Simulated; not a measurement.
Input:
A basis named .json is the Basis Set Exchange file of that set.

Input for the program:
```yaml
crystal:
  periodic: [false, false, false]
  atoms:
    - {symbol: Al, position_ang: [0.00000000, 0.00000000, 0.00000000]}
    - {symbol: Cl, position_ang: [-0.00000000, -0.00000000, -2.00327058]}
    - {symbol: Cl, position_ang: [0.00000000, 0.00000000, 2.00327058]}
basis:
  gaussian:
    orbitals: aug-cc-pV_D+d_Z.json
total_charge: 1
magnetization: {spin_polarized: false}
correlation: {method: ccsd_t, electrons: outside_noble_gas}
output: {forces: true}
```

**Question.** Which total energy does the run end on?

**Answer.** -1161.14960 Eh (CCSD(T)/aug-cc-pV(D+d)Z). The basis has 96 functions.
